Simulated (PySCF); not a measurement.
## Computed properties of H4O4Zr, SMILES [OH][Zr]([OH])([OH])[OH], multiplicity 1

Zr(OH)4 (H4O4Zr), SMILES [OH][Zr]([OH])([OH])[OH], multiplicity 1. Geometry optimised at r2SCAN-D4/def2-SVP. The multiplicity is an assumed one; no other spin state was optimised. The isomer is the one that the SMILES or the coordinates give; other isomers of the formula were not compared. The def2 effective core potentials stand for the cores of Zr; spin–orbit coupling is left out. The values are those of a single conformer. All values are computed for the isolated molecule unless a solvent is named; none is compared with measurement here.

**Structure.** The optimised structure has Td symmetry. All 21 harmonic modes at r2SCAN-D4/def2-SVP (PySCF) are real, so it is a minimum. With heavy atoms numbered as in [Zr:1]([OH:2])([OH:4])([OH:6])[OH:8], the shortest bond between them is Zr1–O2 at 1.933 Å and the longest Zr1–O8 at 1.933 Å.

**Vibrations.** The strongest infrared lines (harmonic, unscaled, degenerate partners summed) lie at 280 cm⁻¹ (1266 km/mol, H 57 %, O 39 %), 3996 cm⁻¹ (972 km/mol, H 94 %), 715 cm⁻¹ (680 km/mol, O 73 %, Zr 23 %). The softest mode is at 160 cm⁻¹ and the zero-point energy is 30.8 kcal/mol.

**Electronic structure.** r2SCAN/def2-TZVP (PySCF) places the frontier levels at -7.16 and 0.01 eV, a gap of 7.17 eV, and gives a dipole moment of 0.00 D and a mean polarisability of 52.5 bohr³. PBE/def2-TZVP (PySCF) at the same geometry gives -6.78 and -0.63 eV, so its gap is 1.02 eV narrower. An orbital gap is neither the optical nor the fundamental gap.

**Excitations.** TDDFT-PBE0/def2-SVPD (PySCF) has S1 at 7.30 eV (170 nm, f = 0.000, dark); the most intense of the 10 singlets computed lies at 7.77 eV (f = 0.18). Strengths of degenerate partners are summed. T1 (TDA) is at 7.12 eV. TDDFT-PBE/def2-SVPD (PySCF) puts S1 at 6.21 eV. No vertical singlet excitation falls in the visible range (under 3.1 eV).
